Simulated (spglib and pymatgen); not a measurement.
```cif
data_H2O24P8Sm2
_chemical_formula_sum 'Sm2 H2 P8 O24'
_space_group_name_H-M_alt 'P-1'
_space_group_IT_number 2
_space_group_name_Hall '-P 1'
_cell_length_a 7.13619
_cell_length_b 8.58231
_cell_length_c 8.85917
_cell_angle_alpha 99.108
_cell_angle_beta 112.209
_cell_angle_gamma 106.664
loop_
_atom_site_label
_atom_site_type_symbol
_atom_site_symmetry_multiplicity
_atom_site_Wyckoff_symbol
_atom_site_fract_x
_atom_site_fract_y
_atom_site_fract_z
_atom_site_occupancy
Sm1 Sm 2 i 0.09240 0.26400 0.25880 1
H1 H 2 i 0.51220 0.14210 0.25360 1
P1 P 2 i 0.61480 0.28610 0.58010 1
P2 P 2 i 0.07540 0.38200 0.65770 1
P3 P 2 i 0.21090 0.18920 0.89400 1
P4 P 2 i 0.42430 0.87210 0.15300 1
O1 O 2 i 0.32140 0.54210 0.30630 1
O2 O 2 i 0.44150 0.22930 0.40030 1
O3 O 2 i 0.54140 0.14360 0.66490 1
O4 O 2 i 0.17810 0.74080 0.42890 1
O5 O 2 i 0.10090 0.56370 0.69730 1
O6 O 2 i 0.17060 0.31700 0.55120 1
O7 O 2 i 0.16590 0.34600 0.83780 1
O8 O 2 i 0.05440 0.02410 0.76200 1
O9 O 2 i 0.23870 0.21370 0.07090 1
O10 O 2 i 0.55030 0.77320 0.09710 1
O11 O 2 i 0.19280 0.80370 0.02690 1
O12 O 2 i 0.55560 0.06280 0.18990 1
```

Q: List the strongest reflections for Co Kα radiation (λ = 1.79026 Å).

A: Simulated powder pattern, Co Kα, λ = 1.79026 Å (kinematic, ideal powder, no thermal factors, no anomalous dispersion; the 30 strongest lines at most, above 1 %, up to 2θ = 90°):

```json
[
 {"2θ (°)": "15.54", "I/Imax (%)": "77", "hkl": "(0 -1 1)"},
 {"2θ (°)": "16.07", "I/Imax (%)": "15", "hkl": "(-1 0 1)"},
 {"2θ (°)": "16.84", "I/Imax (%)": "40", "hkl": "(100)"},
 {"2θ (°)": "19.18", "I/Imax (%)": "26", "hkl": "(-1 1 1)"},
 {"2θ (°)": "22.30", "I/Imax (%)": "21", "hkl": "(1 1 -1)"},
 {"2θ (°)": "23.66", "I/Imax (%)": "62", "hkl": "(1 -1 1)"},
 {"2θ (°)": "24.17", "I/Imax (%)": "70", "hkl": "(-1 0 2)"},
 {"2θ (°)": "25.08", "I/Imax (%)": "56", "hkl": "(110)"},
 {"2θ (°)": "25.37", "I/Imax (%)": "21", "hkl": "(1 -2 0)"},
 {"2θ (°)": "25.72", "I/Imax (%)": "12", "hkl": "(101)"},
 {"2θ (°)": "26.39", "I/Imax (%)": "100", "hkl": "(020)"},
 {"2θ (°)": "26.46", "I/Imax (%)": "41", "hkl": "(002)"},
 {"2θ (°)": "26.83", "I/Imax (%)": "25", "hkl": "(1 1 -2)"},
 {"2θ (°)": "28.84", "I/Imax (%)": "18", "hkl": "(-1 2 1)"},
 {"2θ (°)": "31.45", "I/Imax (%)": "61", "hkl": "(2 -1 0)"},
 {"2θ (°)": "33.18", "I/Imax (%)": "45", "hkl": "(-2 1 2)"},
 {"2θ (°)": "33.51", "I/Imax (%)": "22", "hkl": "(111)"},
 {"2θ (°)": "34.89", "I/Imax (%)": "17", "hkl": "(1 2 -2)"},
 {"2θ (°)": "37.25", "I/Imax (%)": "22", "hkl": "(-1 2 2)"},
 {"2θ (°)": "37.86", "I/Imax (%)": "17", "hkl": "(1 -3 1)"},
 {"2θ (°)": "38.15", "I/Imax (%)": "36", "hkl": "(0 -3 1)"},
 {"2θ (°)": "38.25", "I/Imax (%)": "59", "hkl": "(0 -1 3)"},
 {"2θ (°)": "39.40", "I/Imax (%)": "12", "hkl": "(-2 0 3)"},
 {"2θ (°)": "39.57", "I/Imax (%)": "22", "hkl": "(2 -2 1)"},
 {"2θ (°)": "41.26", "I/Imax (%)": "17", "hkl": "(210)"},
 {"2θ (°)": "42.89", "I/Imax (%)": "12", "hkl": "(-2 3 1)"},
 {"2θ (°)": "44.94", "I/Imax (%)": "18", "hkl": "(-3 1 2)"},
 {"2θ (°)": "46.03", "I/Imax (%)": "20", "hkl": "(-3 2 1)"},
 {"2θ (°)": "48.59", "I/Imax (%)": "13", "hkl": "(2 2 -3)"},
 {"2θ (°)": "49.72", "I/Imax (%)": "11", "hkl": "(130)"}
]
```

The structure is the DFT-relaxed one (GGA, GGA+U or r2SCAN) of Materials Project entry mp-542237. By spglib and pymatgen, symprec 0.01 Å.
